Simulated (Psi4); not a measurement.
CF3I, triplet, at the geometry of the source list (a higher spin typed on purpose: for a closed-shell molecule this is an excited state) (all electrons, no relativity); BHHLYP/STO-3G run with Psi4.

The Psi4 input:
```
memory 2 GB

molecule mol {
0 3
  F    -0.627000    1.209400   -0.234200
  C    -0.153100   -0.002500   -0.006600
  F    -0.659100   -0.440200    1.132400
  F    -0.562700   -0.798900   -0.977500
  I     2.001800    0.032300    0.086000
}

set basis sto-3g
set reference uks
set scf_type pk
set puream true
set d_convergence 1e-8
set dft_radial_points 99
set dft_spherical_points 590

energy('bhhlyp')
print_variables()
```

Output, abridged:

```
   => Loading Basis Set <=

    Name: STO-3G
    Role: ORBITAL
    Keyword: BASIS

         ---------------------------------------------------------
                                   SCF
               by Justin Turney, Rob Parrish, Andy Simmonett
                          and Daniel G. A. Smith
                              UKS Reference
         ---------------------------------------------------------

  ==> Geometry <==

    Molecular point group: c1
    Full point group: C1

    Geometry (in Angstrom), charge = 0, multiplicity = 3:

       Center              X                  Y                   Z               Mass
    ------------   -----------------  -----------------  -----------------  -----------------
         F           -1.735097382007     1.191509404959    -0.281816265358    18.998403162730
         C           -1.261197382007    -0.020390595041    -0.054216265358    12.000000000000
         F           -1.767197382007    -0.458090595041     1.084783734642    18.998403162730
         F           -1.670797382007    -0.816790595041    -1.025116265358    18.998403162730
         I            0.893702617993     0.014409404959     0.038383734642   126.904471900000

  Running in c1 symmetry.

  Rotational constants: A =      0.19332  B =      0.05045  C =      0.05045 [cm^-1]
  Rotational constants: A =   5795.73069  B =   1512.54092  C =   1512.52774 [MHz]
  Nuclear repulsion =  464.227376929020750

  Charge       = 0
  Multiplicity = 3
  Electrons    = 86
  Nalpha       = 44
  Nbeta        = 42

  ==> Algorithm <==

  SCF Algorithm Type is PK.
  DIIS enabled.
  MOM disabled.
  Fractional occupation disabled.
  Guess Type is SAD.
  Energy threshold   = 1.00e-06
  Density threshold  = 1.00e-08
  Integral threshold = 1.00e-12

  ==> Primary Basis <==

  Basis Set: STO-3G
    Blend: STO-3G
    Number of shells: 23
    Number of basis functions: 47
    Number of Cartesian functions: 49
    Spherical Harmonics?: true
    Max angular momentum: 2

  ==> DFT Potential <==

   => LibXC <=

    Version 7.1.2
    S. Lehtola, C. Steigemann, M. J. T. Oliveira, and M. A. L. Marques,  SoftwareX 7, 1–5 (2018) (10.1016/j.softx.2017.11.002)

   => Composite Functional: BHANDHLYP <=

    BHandHLYP Hyb-GGA Exchange-Correlation Functional

    A. D. Becke,  J. Chem. Phys. 98, 1372 (1993) (10.1063/1.464304)
    Defined through Gaussian implementation.

    Deriv               =              1
    GGA                 =           TRUE
[...]
      Nbeta    =   42.0000002664 ; deviation = 2.664e-07
      Ntotal   =   86.0000005346 ; deviation = 5.346e-07

   @Spin Contamination Metric:   3.453464767E-03
   @S^2 Expected:                2.000000000E+00
   @S^2 Observed:                2.003453465E+00
   @S   Expected:                1.000000000E+00
   @S   Observed:                1.000000000E+00

    Orbital Energies [Eh]
    ---------------------

    Alpha Occupied:

[...]
    Alpha Virtual:

[...]
    Beta Occupied:

[...]
    Beta Virtual:

[...]
    Final Occupation by Irrep:
              A
    DOCC [    42 ]
    SOCC [     2 ]
    NA   [    44 ]
    NB   [    42 ]

  @UKS Final Energy: -7185.51633853822477

   => Energetics <=

    Nuclear Repulsion Energy =            464.2273769290207497
    One-Electron Energy =              -10832.9851618409156799
    Two-Electron Energy =                3291.9077526385990495
    DFT Exchange-Correlation Energy =    -108.6663062649288207
    Empirical Dispersion Energy =           0.0000000000000000
    VV10 Nonlocal Energy =                  0.0000000000000000
    Total Energy =                      -7185.5163385382247725

  UHF NO Occupations:
  HONO-2 :   42  A 1.9992229
  HONO-1 :   43  A 1.0000000
  HONO-0 :   44  A 1.0000000
  LUNO+0 :   45  A 0.0007771
  LUNO+1 :   46  A 0.0007766
  LUNO+2 :   47  A 0.0001736

Computation Completed

Properties will be evaluated at   0.000000,   0.000000,   0.000000 [a0]

Properties computed using the SCF density matrix

 Multipole Moments:

 ------------------------------------------------------------------------------------
     Multipole            Electronic (a.u.)      Nuclear  (a.u.)        Total (a.u.)
 ------------------------------------------------------------------------------------

 L = 1.  Multiply by 2.5417464519 to convert [e a0] to [Debye]
 Dipole X            :         12.4482951          -12.7722334           -0.3239383
 Dipole Y            :          0.2006411           -0.2059635           -0.0053223
 Dipole Z            :          0.5345963           -0.5485853           -0.0139889
 Magnitude           :                                                    0.3242839

 ------------------------------------------------------------------------------------

  Variable Map:
  ----------------------------------------------------------------------------
[...]
  Array Variable Map:
  ----------------------------------------------------------------------------
[...]
[...]
```
